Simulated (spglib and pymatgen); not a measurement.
**Rb₂NaCeCl₆ structure problem**

A powder of Rb₂NaCeCl₆ is cubic.

Simulated powder pattern, Ag Kα, λ = 0.560885 Å (kinematic, ideal powder, no thermal factors, no anomalous dispersion; the 18 strongest lines at most, above 1 %, up to 2θ = 30°):

| 2θ (°) | I/Imax (%) |
|---|---|
| 5.06 | 39 |
| 8.26 | 100 |
| 9.69 | 25 |
| 10.13 | 34 |
| 11.70 | 97 |
| 12.75 | 12 |
| 14.34 | 53 |
| 15.21 | 11 |
| 16.57 | 72 |
| 17.34 | 12 |
| 18.54 | 26 |
| 19.46 | 14 |
| 20.33 | 26 |
| 21.98 | 32 |
| 23.52 | 12 |
| 24.97 | 16 |
| 26.34 | 35 |
| 28.91 | 26 |

Q: Assign Miller indices and find the cell.

A: With 1/d² = (h² + k² + l²)/a², the values of sin²θ stand in the ratios 3 : 8 : 11 : 12 : 16 : 19 : 24 : 27 : 32 : 35 : 40 : 44 : 48 : 56 : 64 : 72 : 80 : 96. Centring F, a = 11.009 Å, b = 11.009 Å, c = 11.009 Å, α = 90.00°, β = 90.00°, γ = 90.00°. Lines: 5.06° (111), 8.26° (220), 9.69° (311), 10.13° (222), 11.70° (400), 12.75° (331), 14.34° (422), 15.21° (511)+(333), 16.57° (440), 17.34° (531), 18.54° (620), 19.46° (622), 20.33° (444), 21.98° (642), 23.52° (800), 24.97° (822)+(660), 26.34° (840), 28.91° (844). The structure behind the pattern has space group Fm-3m (No. 225); the lines alone need not fix it.

Coordinates from mp-1110704 of the Materials Project (computed, not measured). (spglib and pymatgen; tolerance 0.01 Å.)
